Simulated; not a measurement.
# RbGdSe2: Hubbard U from linear response

Aim: a Hubbard U for Gd in RbGdSe2 from linear response, and how it converges.

Program: an electronic-structure code. Level of theory: functionals named at each step; plane waves, U on orthogonalised atomic orbitals unless named otherwise, collinear spin, no spin–orbit coupling. Results are calculated unless marked as measured.

### 1. Set-up

Symmetry: R-3m, No. 166, trigonal system. Conventional cell: a = 4.247 Å, b = 4.247 Å, c = 23.689 Å, α = 90.00°, β = 90.00°, γ = 120.00°. Rb has 6 Se at 3.41 Å nearest. Nearest to Gd lie 6 Se at 2.91 Å. Se has 3 Gd at 2.91 Å and 3 Rb at 3.41 Å nearest. Farther neighbours and most contacts between anions are not listed.

### 2. The reference order

The response depends on the magnetic state, so a state is chosen first, with a typed U.

2 starts were run under PBE with U = 6.12 eV on Gd f, ortho-atomic projectors; the lowest per atom is taken, and its run is shown. Energies are taken at zero occupation width.

File input.yaml:

```yaml
crystal:
  lattice:
    - [2.12365, 1.226089899, 7.896333333]
    - [-2.12365, 1.226089899, 7.896333333]
    - [0.0, -4.904359596, 15.792666666]
  atoms:
    - { symbol: Rb, position: [0.0, 0.0, 0.0] }
    - { symbol: Rb, position: [0.0, 0.0, 0.5] }
    - { symbol: Gd, position: [0.5, 0.5, 0.25], spin: 7.0 }
    - { symbol: Gd, position: [0.5, 0.5, 0.75], spin: -7.0 }
    - { symbol: Se, position: [0.23314, 0.23314, 0.11657] }
    - { symbol: Se, position: [0.23314, 0.23314, 0.61657] }
    - { symbol: Se, position: [0.76686, 0.76686, 0.38343] }
    - { symbol: Se, position: [0.76686, 0.76686, 0.88343] }
magnetization:
  spin_polarized: true
kpoints:
  mp_grid: { grid: [7, 7, 4] }
hamiltonian:
  xc: pbe
  hubbard:
    sites: [{ species: Gd, l: f, u_eff: 6.12 }]
    projectors: ortho-atomic
scf:
  occupations: { method: fermi_dirac, width: 0.05 }
output:
  eigenvalues: true
  write_density: true
  write_potential: true
  elf: true
  volumetric_format: npy
```

Started as:

```console
dft run input.yaml --threads 4 --pin off --max-ram 8192MiB --backend cpu --events-out ev --progress --plain --runs-dir out
```

Numbers of over 12 decimals in the logs are rounded to 6 here.

The program printed:

```text
basis.fft_grid_basis auto: the FFT boxes are laid along the combinations [[1, -1, 0], [0, 1, 0], [-1, -1, 1]] of the cell's own vectors, 4.247, 8.268 and 7.357 Å long. The dense box has 30×60×50 points. Along the cell's own vectors, as sized, it would have 60×60×120, 4.80 times as many. Of the 4 symmetry operations that the crystal satisfies within crystal.symmetry.tolerance (time reversal apart; of a slab, those tha [...]
Engine: dft, aarch64-unknown-linux-gnu
Pseudopotentials: kind: paw
Pseudopotential: Rb, paw, valence charge 9, recommended cutoff 420 eV (normal), Rb.paw
Pseudopotential: Gd, paw, valence charge 18, recommended cutoff 420 eV (normal), Gd.paw
Pseudopotential: Se, paw, valence charge 16, recommended cutoff 420 eV (normal), Se.paw
Functional definition: PBE
  parameter kappa = 0.804
  parameter beta = 0.066725
  exchange = pbe_x(kappa = kappa, mu = beta*pi^2/3)
  correlation = pbe_c(beta = beta)
Crystal: 8 atoms, lattice volume = 246.724 Å³
Basis set: ecut = 420 eV, 4811 PW (Γ), FFT grids on a1−a2, a2, −a1−a2+a3
Bands: 80, of which v1, the nominal top of the filled ones, is band 59 counted from 1 (58 counted from 0)
Symmetry: 4 space group operations
Space group: C2/m (ITA 12), of the structure as read, at distance tolerance 6.3e-5 Å
Magnetic group: BNS 12.63 (UNI 70), of the structure as read, at distance tolerance 6.3e-5 Å
k-points: 60 of 196
Non-local potential: Rb, projectors of the file, l = 0: 3, l = 1: 2, l = 2: 2
Non-local potential: Gd, projectors of the file, l = 0: 3, l = 1: 2, l = 2: 2, l = 3: 3
[...]
Absolute magnetization: 14.3778 μB (∫|ρ↑−ρ↓|, with the PAW one-centre terms)
Spin contamination: 7.0258 ħ² per cell (⟨S²⟩ above its minimum at these occupations)
Per-site moments (μB) at R_I (Å): [(1.8244307348290817e-16, 1.407743), (-1.8155962170908422e-16, 1.407743), (7.016080, 1.202126), (-7.016080, 1.202126), (-0.013932, 1.202126), (0.013932, 1.202126), (-0.013932, 1.202126), (0.013932, 1.202126)]
Free energy (F): -47088.927017 eV
Harris-Foulkes:  -47088.927017 eV  (|F-HF|=4.52e-9)
Internal energy: -47088.927017 eV  (E = F + TS)
E sigma→0 (E₀):  -47088.927017 eV
Fermi energy:    8.205659 eV
--- Per-component energies (eV) ---
  E_band       = -1860.999629
  E_kinetic    = 1674.229063
  E_local      = -17968.759364  (includes V_loc(G=0)·N_el)
  E_nonlocal   = -1469.636100
  E_hartree    = 8262.514584
  E_xc         = -1152.330979
  E_vxc        = -1182.429003  (∫ρ·V_xc dr)
  E_hubbard    = 0.268882  (on-site DFT+U / exact-exchange correction)
  E_vhub       = -42.486580  (the Hubbard potential's part of the band-sum identity)
  E_paw        = -25774.101865  (= ΣΔE_a)
  E_vpaw       = 603.054582  (= ΣTr[D̂ρ^β])
  E_aug_tail   = -0.002354  (compensation charges beyond the density's cutoff)
  E_ewald      = -10661.108884
  E_smearing   = -0.000000  (= −TS)
  E_closure    = 0.000000  (closes the sum)
  Σ components = -47088.927017   (vs F -47088.927017, Δ=0.00e0)
--- Band table (eV; the first three rows and the last of 120) ---
  k-point 0 ↑: bands = [... 55 lower, 6.4787, 6.9621, 7.2587, 7.2597, 9.4637, 10.1709, 10.2307, 10.3114, ... 17 higher]
  k-point 1 ↑: bands = [... 55 lower, 6.5246, 6.5870, 6.9833, 7.0731, 9.5078, 10.2715, 10.4164, 10.4598, ... 17 higher]
  k-point 2 ↑: bands = [... 55 lower, 6.6872, 6.7822, 6.8205, 6.8808, 9.5716, 10.1454, 10.6725, 10.6816, ... 17 higher]
  k-point 59 ↓: bands = [... 55 lower, 6.4257, 6.4296, 6.7695, 6.8046, 9.8980, 10.1957, 10.2610, 10.3428, ... 17 higher]
Occupation matrices written to <dir>
[key lines of the parts left out:]
SCF converged after 11 iterations
Magnetization: 0.0000 μB (59.0000 up, 59.0000 down)
```

It took 31 s on 4 threads of Arm Neoverse V2, shared host; peak memory 2.1 GiB; 2 min of CPU time.

Reading the cycles: dr2 is the Hartree energy of the density residual (eV), the measure of convergence; HF is the Harris–Foulkes estimate of the energy, which meets the free energy F at convergence.

```csv
start,atoms,final state,energy (meV an atom)
parallel +,4,ferromagnetic,0.3
"compensated q=(0,0,1/2) +−",8,antiferromagnetic,0.0
```

Spin moment in the sphere by atom:

| atom | spin moment in the sphere (μB) |
| --- | --- |
| Rb1 | 0.00 |
| Rb2 | 0.00 |
| Gd3 | 7.02 |
| Gd4 | -7.02 |
| Se5 | -0.01 |
| Se6 | 0.01 |
| Se7 | -0.01 |
| Se8 | 0.01 |

Spin density of the compensated q=(0,0,1/2) +− start:

Spin density in the ac plane at fractional y = 0.000, with atoms of Rb within 0.2 Å of it.

Ten even steps from '_' (-4.42 × 1e-3 e/Å³) to '@' (4.42 × 1e-3 e/Å³), each cell a mean:
```
==++++==++++++++**++======================++==
==++++++====++++**##**++==----------==========
======++++====++++**##%%%%**==--::::----======
==============++++++++**%%@@@@%%++--::::----==
--================++++++++**##%%@@##++--::::--
::--==++============++++++++++==++******==--::
::::--==**##**++++++++++++==================--
----::::--++%%@@@@##**++++++++================
====----::::--++%%@@@@%%**++++++==++==========
========----::::--==**%%%%##**++++==++++++====
============----------==++******++++====++++==
====++====================++++++++++++====++++
++====++========--==++++++++++++++++++++++==++
++======++++====--::--==++**********++++++++++
++++++====++++====--::....--++**####****++++++
++++++++++++++========--..____..==**####****++
**++++++++++++++++========--::..__::==**####**
##**++==++++++++++++==========++==------++**##
####**++--::--============++++++++++++++++++**
****####**==..____::--========++++++++++++++++
++++****####**==..____..--======++==++++++++++
++++++++****####**++--....::--====++======++++
==++++++++++**********++==------====++++====++
++++==++++++++++++++++++++============++++====
```
Columns run along a (8.3 Å), rows up along c (16.5 Å). Atoms in or near the plane, at fractional coordinates: Rb at (0.00, 0.00), Rb at (0.00, 0.50).

### 3. PBE

A run without U, to see what the plain functional makes of this start.

File input.yaml:

```yaml
crystal:
  lattice:
    - [2.12365, 1.226089899, 7.896333333]
    - [-2.12365, 1.226089899, 7.896333333]
    - [0.0, -4.904359596, 15.792666666]
  atoms:
    - { symbol: Rb, position: [0.0, 0.0, 0.0] }
    - { symbol: Rb, position: [0.0, 0.0, 0.5] }
    - { symbol: Gd, position: [0.5, 0.5, 0.25], spin: 7.7 }
    - { symbol: Gd, position: [0.5, 0.5, 0.75], spin: -7.7 }
    - { symbol: Se, position: [0.23314, 0.23314, 0.11657] }
    - { symbol: Se, position: [0.23314, 0.23314, 0.61657] }
    - { symbol: Se, position: [0.76686, 0.76686, 0.38343] }
    - { symbol: Se, position: [0.76686, 0.76686, 0.88343] }
magnetization:
  spin_polarized: true
kpoints:
  mp_grid: { grid: [8, 8, 4] }
hamiltonian:
  xc: pbe
scf:
  occupations: { method: fermi_dirac, width: 0.05 }
output:
  eigenvalues: true
```

The program printed:

```text
[...]
Crystal: 8 atoms, lattice volume = 246.724 Å³
Basis set: ecut = 420 eV, 4811 PW (Γ), FFT grids on a1−a2, a2, −a1−a2+a3
Bands: 81, of which v1, the nominal top of the filled ones, is band 59 counted from 1 (58 counted from 0)
Symmetry: 4 space group operations
[...]
k-points: 78 of 256
[...]
Starting moments: Σ|m| = 15.4 μB on 2 of 8 sites
[...]
SCF iter   1: F=—  HF=-47093.573358 eV  |F-HF|=—  |Δ(HF+E_count)|=         —  Δρ=3.15e-2 (↑3.15e-2 ↓3.15e-2)  dr2=1.71e1  dr2_m=1.10e-1  M=0.000 μB ∫|m|=13.767 μB  β_m=0.30  ethr=3.10e-3  ⟨swp⟩=5.3  Hψ=23036  notcnv=0  defer=72
[...]
SCF iter  12: F=-47089.448343 eV  HF=-47089.448343 eV  |F-HF|=4.07e-10  |Δ(HF+E_count)|=   4.85e-8  Δρ=5.02e-7 (↑5.02e-7 ↓5.02e-7)  dr2=4.23e-9  dr2_m=3.49e-11  M=0.000 μB ∫|m|=14.067 μB  ethr=3.61e-11  ⟨swp⟩=9.7  Hψ=29659  notcnv=0
SCF 1 converged in 12 iterations: F = -47089.448343 eV  dr2 = 4.23e-9
[...]
SCF converged after 12 iterations
Magnetization: 0.0000 μB (59.0000 up, 59.0000 down)
Absolute magnetization: 14.0677 μB (∫|ρ↑−ρ↓|, with the PAW one-centre terms)
[...]
Per-site moments (μB) at R_I (Å): [(1.409616840937289e-16, 1.407743), (-1.405539531589281e-16, 1.407743), (6.904998, 1.202126), (-6.904998, 1.202126), (-0.00305622, 1.202126), (0.00305622, 1.202126), (-0.00305622, 1.202126), (0.00305622, 1.202126)]
Free energy (F): -47089.448343 eV
[...]
Internal energy: -47089.448343 eV  (E = F + TS)
E sigma→0 (E₀):  -47089.448343 eV
Entropy (-TS):   -0.000000 eV (-0.000 meV/atom)
Fermi energy:    7.825325 eV
[...]
--- Band table (eV; the first three rows and the last of 156) ---
  k-point 0 ↑: bands = [... 55 lower, 6.4405, 6.8708, 7.1449, 7.1564, 8.7143, 8.7531, 8.7726, 8.8249, ... 18 higher]
  k-point 1 ↑: bands = [... 55 lower, 6.4831, 6.5443, 6.9099, 7.0103, 8.7029, 8.7495, 8.7618, 8.8091, ... 18 higher]
  k-point 2 ↑: bands = [... 55 lower, 6.5954, 6.7060, 6.8001, 6.8838, 8.6893, 8.7455, 8.7504, 8.7925, ... 18 higher]
  k-point 77 ↓: bands = [... 55 lower, 6.5902, 6.6286, 6.7884, 6.7888, 8.6797, 8.7449, 8.7502, 8.7925, ... 18 higher]
```

The job ended after 37 s (4 threads; peak memory 2.1 GiB; 2.4 min of CPU time).

This step gave:

```
magnetization  : 0 μB
final state    : antiferromagnetic
largest moment : 6.905 μB
```

### 4. A changed input

The input is changed on purpose, to see how the run answers a poor choice.

Edit input.yaml of step 3 so:

```diff
@@ -22,2 +22,3 @@
   occupations: { method: fermi_dirac, width: 0.05 }
+  max_iter: 2
 output:
```

The program printed:

```text
basis.fft_grid_basis auto: the FFT boxes are laid along the combinations [[1, -1, 0], [0, 1, 0], [-1, -1, 1]] of the cell's own vectors, 4.247, 8.268 and 7.357 Å long. The dense box has 30×60×50 points. Along the cell's own vectors, as sized, it would have 60×60×120, 4.80 times as many. Of the 4 symmetry operations that the crystal satisfies within crystal.symmetry.tolerance (time reversal apart; of a slab, those tha [...]
Engine: dft, aarch64-unknown-linux-gnu
Pseudopotentials: kind: paw
Pseudopotential: Rb, paw, valence charge 9, recommended cutoff 420 eV (normal), Rb.paw
Pseudopotential: Gd, paw, valence charge 18, recommended cutoff 420 eV (normal), Gd.paw
Pseudopotential: Se, paw, valence charge 16, recommended cutoff 420 eV (normal), Se.paw
Functional definition: PBE
  parameter kappa = 0.804
  parameter beta = 0.066725
  exchange = pbe_x(kappa = kappa, mu = beta*pi^2/3)
  correlation = pbe_c(beta = beta)
Crystal: 8 atoms, lattice volume = 246.724 Å³
Basis set: ecut = 420 eV, 4811 PW (Γ), FFT grids on a1−a2, a2, −a1−a2+a3
Bands: 81, of which v1, the nominal top of the filled ones, is band 59 counted from 1 (58 counted from 0)
Symmetry: 4 space group operations
Space group: C2/m (ITA 12), of the structure as read, at distance tolerance 6.3e-5 Å
Magnetic group: BNS 12.63 (UNI 70), of the structure as read, at distance tolerance 6.3e-5 Å
k-points: 78 of 256
Non-local potential: Rb, projectors of the file, l = 0: 3, l = 1: 2, l = 2: 2
Non-local potential: Gd, projectors of the file, l = 0: 3, l = 1: 2, l = 2: 2, l = 3: 3
Non-local potential: Se, projectors of the file, l = 0: 2, l = 1: 2, l = 2: 3, l = 3: 1
PAW form: soft (Blöchl's): semilocal exchange-correlation on the pseudo side does not see the compensation charge
PAW one-centre angular grid: Rb, 110 points (default); XC on 64 Gauss nodes
PAW one-centre angular grid: Gd, 590 points (default); XC on 64 Gauss nodes
PAW one-centre angular grid: Se, 590 points (default); XC on 64 Gauss nodes
Initial density: superposition of atomic densities (chi_scale 0.1, normalization cell, long waves kept (reshape's long-wave potential 0.07 eV rms))
Starting moments: Σ|m| = 15.4 μB on 2 of 8 sites
Starting magnetic order: antiferromagnet; a translation exchanges its spin sublattices: spin-degenerate at every k-point
Initial wavefunctions: pseudopotential atomic-orbital guess
Functional: x = pbe(κ = 0.804, μ = 0.219515), c = pbe(β = 0.066725)
SCF iter   1: F=—  HF=-47093.589241 eV  |F-HF|=—  |Δ(HF+E_count)|=         —  Δρ=3.16e-2 (↑3.16e-2 ↓3.16e-2)  dr2=1.72e1  dr2_m=1.12e-1  M=0.000 μB ∫|m|=13.766 μB  β_m=0.30  ethr=3.10e-3  ⟨swp⟩=7.6  Hψ=70958  notcnv=0
Mixer restart at iter 1: flushing history
preconditioner: auto → Resta (q_TF=auto, 2.413 Å⁻¹)  ε∞=5.4  [insulator: Δε(μ)=0.328 eV  Ē_g=8.603 eV  σ=0.050 eV  W_gap=0.81  n_scr=58 (ndim 8)  ℏωp=18.0 eV  f_vac=0.016  D(μ)=0.72/eV (n_scr^D=0)  ε∞_Penn≈5.4]
spin=Collinear: Resta preconditioning applied to the charge; magnetization (m = ρ↑ − ρ↓) channel mixes plain (no charge-response kernel on spin).
SCF iter   2: F=—  HF=-47090.307862 eV  |F-HF|=—  |Δ(HF+E_count)|=    3.28e0  Δρ=1.73e-2 (↑1.73e-2 ↓1.73e-2)  dr2=3.90e0  dr2_m=1.05e-1  M=0.000 μB ∫|m|=13.783 μB  β_m=0.40  ethr=3.10e-3  ⟨swp⟩=9.4  Hψ=54196  notcnv=0
Error: did not converge after 2 iterations: dr2 = 3.90e0 (threshold 1.00e-7), under the density mixer `msr1`, which `scf.mixing.algorithm: auto` chose by the deck's other keys (type `scf.mixing.algorithm: msr1` to keep it); raise `scf.max_iter`, which need not help a stalled SCF, or adjust the mixing (`scf.mixing`) or, under a smearing, its width (`scf.occupations.width`, in either direction: another width is another result); this SCF holds its density and magnetisation to the symmetry operations that it keeps, and cannot end on a state that breaks one of them: if the state sought breaks one, re-run with `crystal.symmetry.detect: [rest of the remark cut]
```

The job ended after 20 s (4 threads; peak memory 2 GiB).

No converged result was reached; the numbers in the log don't describe the system.

The program's message: “Error: did not converge after 2 iterations: dr2 = 3.90e0 (threshold 1.00e-7), under the density mixer `msr1`, which `scf.mixing.algorithm: auto` chose by the deck's other keys (type `scf.mixing.algori …”

The fault put into the input: too few SCF iterations (scf.max_iter = 2).

### 5. PBE, one cell

The cheapest recipe shifts the site in the one cell.

Edit input.yaml of step 4 so:

```diff
@@ -17,8 +17,10 @@
 kpoints:
-  mp_grid: { grid: [8, 8, 4] }
+  mp_grid: { grid: [5, 5, 3] }
 hamiltonian:
   xc: pbe
+  hubbard:
+    sites: [{ species: Gd, l: f, u_eff: linear-response }]
+    projectors: ortho-atomic
 scf:
   occupations: { method: fermi_dirac, width: 0.05 }
-  max_iter: 2
 output:
```

The program printed:

```text
[...]
davidson cushion auto → off  (block headroom 22 ≥ Hubbard manifold empty extent 7; pin scf.eigensolver.cushion to override)
LR-U cycle 1: input U_eff = [0.000, 0.000] eV
Crystal: 8 atoms, lattice volume = 246.724 Å³
Basis set: ecut = 420 eV, 4811 PW (Γ), FFT grids on a1−a2, a2, −a1−a2+a3
Bands: 81, of which v1, the nominal top of the filled ones, is band 59 counted from 1 (58 counted from 0)
Symmetry: 4 space group operations
[...]
k-points: 24 of 75
[...]
Starting moments: Σ|m| = 15.4 μB on 2 of 8 sites
[...]
SCF iter   1: F=—  HF=-47105.254745 eV  |F-HF|=—  |Δ(HF+E_count)|=         —  Δρ=3.18e-1 (↑3.18e-1 ↓3.18e-1)  dr2=9.53e2  dr2_m=5.97e1  M=0.000 μB ∫|m|=2.300 μB  β_m=0.30  ethr=1.00e-1  ⟨swp⟩=7.9  Hψ=5269  notcnv=0
[...]
spin=Collinear: Kerker preconditioning applied to the charge; magnetization (m = ρ↑ − ρ↓) channel mixes plain (no charge-response kernel on spin).
SCF iter   2: F=—  HF=-47315.688559 eV  |F-HF|=—  |Δ(HF+E_count)|=    2.10e2  Δρ=3.73e-1 (↑3.73e-1 ↓3.73e-1)  dr2=1.45e3  dr2_m=2.88e1  M=0.000 μB ∫|m|=1.921 μB  β_m=0.30  ethr=1.00e-1  ⟨swp⟩=7.2  Hψ=6619  notcnv=0  defer=51
[...]
SCF iter  14: F=—  HF=-47088.559392 eV  |F-HF|=—  |Δ(HF+E_count)|=    3.87e0  Δρ=4.75e-2 (↑4.75e-2 ↓4.75e-2)  dr2=2.37e1  dr2_m=9.53e-1  M=0.000 μB ∫|m|=12.541 μB  β_m=0.30  ethr=1.94e-3  ⟨swp⟩=3.0  Hψ=4118  notcnv=0
[...]
spin-set hold released at iteration 14 (site moments contracting): the magnetisation degrees of freedom join the quasi-Newton model from the next iteration; the mixer history was flushed
SCF iter  15: F=—  HF=-47089.671646 eV  |F-HF|=—  |Δ(HF+E_count)|=    1.11e0  Δρ=1.72e-2 (↑1.72e-2 ↓1.72e-2)  dr2=1.09e0  dr2_m=5.08e-1  M=0.000 μB ∫|m|=14.139 μB  β_m=0.32  ethr=1.94e-3  ⟨swp⟩=4.9  Hψ=5575  notcnv=0  defer=2
[...]
SCF iter  32: F=-47089.444814 eV  HF=-47089.444814 eV  |F-HF|=2.18e-11  |Δ(HF+E_count)|=  3.64e-11  Δρ=1.43e-8 (↑1.43e-8 ↓1.43e-8)  dr2=2.90e-12  dr2_m=3.75e-14  M=0.000 μB ∫|m|=14.064 μB  ethr=1.20e-12 (applied; sched 1.00e-12)  ⟨swp⟩=2.0  Hψ=3360  notcnv=0
SCF 1 converged in 32 iterations: F = -47089.444814 eV  dr2 = 2.90e-12
[...]
Starting moments: Σ|m| = 15.4 μB on 2 of 8 sites; this step starts from the density that it was given
[...]
the translation (0, 0, 0.5) carries every atom to within crystal.symmetry.tolerance of an atom of its element with the starting moment reversed, but both spin channels are solved: the Hamiltonian holds a term that the translation does not carry onto itself
[...]
SCF 2 converged in 8 iterations: F = -47089.355498 eV  dr2 = 8.72e-12
[...]
SCF 3 converged in 8 iterations: F = -47089.534143 eV  dr2 = 8.89e-12
[...]
LR-U cycle 1: largest |computed − input| of the U and V asked for = 4.3366 eV
LR-U result after 1 cycle(s), on one cell, whose images are shifted too, at d_alpha = 0.0125 eV:
  orbit [2]: n₀ = 7.1458, χ₀ = -0.1210 eV⁻¹, χ = -0.0794 eV⁻¹, U = 4.337 eV, projected Ū = 4.337 eV over the magnetic orbit of site 2 (written back: yes)
[...]
Signs of the perturbation — the screened responses to the two lie 0.27 % off their mean on orbit [2]
[...]
SCF 4 converged in 14 iterations: F = -47089.014320 eV  dr2 = 2.15e-8
SCF converged after 14 iterations
Magnetization: 0.0000 μB (59.0000 up, 59.0000 down)
Absolute magnetization: 14.3275 μB (∫|ρ↑−ρ↓|, with the PAW one-centre terms)
[...]
Per-site moments (μB) at R_I (Å): [(1.5568280169779148e-16, 1.407743), (-1.5488075773800639e-16, 1.407743), (7.001012, 1.202126), (-7.001012, 1.202126), (-0.012029, 1.202126), (0.012029, 1.202126), (-0.012029, 1.202126), (0.012029, 1.202126)]
Free energy (F): -47089.014320 eV
[...]
Internal energy: -47089.014320 eV  (E = F + TS)
E sigma→0 (E₀):  -47089.014320 eV
Fermi energy:    8.210195 eV
[...]
--- Band table (eV; the first three rows and the last of 48) ---
  k-point 0 ↑: bands = [... 55 lower, 6.4728, 6.9466, 7.2408, 7.2428, 9.4808, 10.1725, 10.2531, 10.3143, ... 18 higher]
  k-point 1 ↑: bands = [... 55 lower, 6.5630, 6.5915, 6.9545, 6.9599, 9.5420, 10.1780, 10.2533, 10.2807, ... 18 higher]
  k-point 2 ↑: bands = [... 55 lower, 6.0049, 6.4161, 6.8555, 6.9267, 9.9233, 10.0989, 10.2047, 10.3191, ... 18 higher]
  k-point 23 ↓: bands = [... 55 lower, 6.1057, 6.5663, 6.6872, 6.8368, 9.7336, 10.0567, 10.1149, 10.2966, ... 18 higher]
Occupation matrices written to <dir>
```

It took 62 s on 4 threads; peak memory 1.5 GiB; 4 min of CPU time.

The response of each shell:

```
site  electrons  χ₀ (1/eV)  χ (1/eV)  U (eV)
 Gd3      7.146    -0.1210  -0.07935    4.34
 Gd4      7.146    -0.1210  -0.07935    4.34
```

For Gd3 the on-site elements alone give 1/χ₀ − 1/χ = 4.34 eV, the inverses of the full matrices 4.34 eV, and the program reports 4.34 eV. The state, moments and gap printed next belong to the closing SCF at this U.

Read from the output:

```
magnetization  : 0 μB
final state    : antiferromagnetic
largest moment : 7.001 μB
```

U on Gd is 4.34 eV. All images of the site are shifted together here, so the value is not converged.

[end of part 1 of 2]

[Logs and program files are shortened in this print: banners, set-up blocks, solver, clock and traceback lines can be left out without a mark of their own.]

[Logs are printed without paths, hosts, clocks, repeated set-up lines and the standing remarks that a program may print on its own settings, such as how far it seeks lower states.]

[Hosts, paths, dates, database ids (printed as entryN), source tags and the programs' standing remarks are cut or masked in the printed files.]

[Where a cell is said to come from a database of computed structures, the database is the Materials Project.]
